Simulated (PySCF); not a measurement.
Gas-phase reaction: H₃SiNH₂ + N₂H₂ + 2 SiH → 3 H₂SiNH

Computed with PySCF and rigid-rotor harmonic-oscillator thermochemistry at 1 bar. † marks an energy on the PBE0/def2-TZVP geometry and frequencies; other levels use their own. MP2 freezes the core. Open shells (unrestricted): SiH (multiplicity 2, electronic degeneracy 4); the rest are closed-shell singlets. Spin-orbit splitting is ignored; it lowers the true energy and changes the entropy of SiH. B3LYP is the form with VWN-RPA correlation. H₃SiNH₂, H₂SiNH: computed as isolated molecules; such fragments, hydroxides, amides, oligomers or adducts are transient or little studied in the gas. MP2 isn't extrapolated to the basis-set limit; its ΔH°(298 K) is -364.6 kJ in def2-SVP and -441.9 kJ in def2-TZVPP. The harmonic model lacks anharmonicity and excited electronic states, which grow with temperature; levels with a mode under 35 cm⁻¹ are left out. Internal rotation in H₃SiNH₂ is treated as a harmonic vibration of one conformer, which makes the entropy rough.

```tsv
level	ΔE electronic, kJ	ΔH°(298 K), kJ	ΔS°(298 K), J/K	ΔG°(600 K), kJ
B3LYP/def2-TZVP†	-372	-378	-142	-293
MP2/def2-SVP†	-358	-365	-142	-280
MP2/def2-TZVPP†	-436	-442	-142	-357
PBE/def2-SVP	-363	-369	-139	-285
LDA/def2-TZVP†	-463	-469	-142	-384
```
ΔH° is lowest at LDA/def2-TZVP† and highest at MP2/def2-SVP†. No reference value is set beside these.
